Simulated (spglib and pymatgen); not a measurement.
```cif
data_B18Dy3Ni36
_chemical_formula_sum 'Dy3 Ni36 B18'
_space_group_name_H-M_alt 'R-3m :H'
_space_group_IT_number 166
_space_group_name_Hall '-R 3 2"'
_cell_length_a 9.48232
_cell_length_b 9.48232
_cell_length_c 7.39159
_cell_angle_alpha 90.000
_cell_angle_beta 90.000
_cell_angle_gamma 120.000
loop_
_atom_site_label
_atom_site_type_symbol
_atom_site_symmetry_multiplicity
_atom_site_Wyckoff_symbol
_atom_site_fract_x
_atom_site_fract_y
_atom_site_fract_z
_atom_site_occupancy
Dy1 Dy 3 a 0.00000 0.00000 0.00000 1
Ni1 Ni 18 g 0.36951 0.36951 0.50000 1
Ni2 Ni 18 h 0.08856 0.17713 0.36496 1
B1 B 18 h 0.18889 0.37779 0.04482 1
```

### Question
Do the factor-group analysis of the Γ-point phonons.

### Answer
Point group -3m, 19 atoms in the primitive cell, 57 modes. Γ = 5A1g + 4A2g + 9Eg + 3A1u + 7A2u + 10Eu. Acoustic: A2u + Eu. IR active: 6A2u + 9Eu. Raman active: 5A1g + 9Eg. Silent: 4A2g + 3A1u. (Labels as in phonopy's character tables, standard setting.)

### Question
Which tensor components does the point group allow?

### Answer
```
Property                                                                                               Value
------------------------  ----------------------------------------------------------------------------------
Point group                                                                                              -3m
Centre of inversion                                                                                      yes
Chiral (Sohncke) group                                                                                    no
Spontaneous polarisation                                                                           forbidden
Dielectric tensor                                                      2 independent; non-zero ε11, ε22, ε33
Piezoelectric tensor                                                                                all zero
Elastic tensor            6 independent; non-zero C11, C12, C13, C14, C22, C23, C24, C33, C44, C55, C56, C66
```

(Cartesian frame: a along x, b in the xy plane; Voigt indices.)

Coordinates from mp-1105834 of the Materials Project (computed, not measured). Analysis: spglib and pymatgen, 0.01 Å.
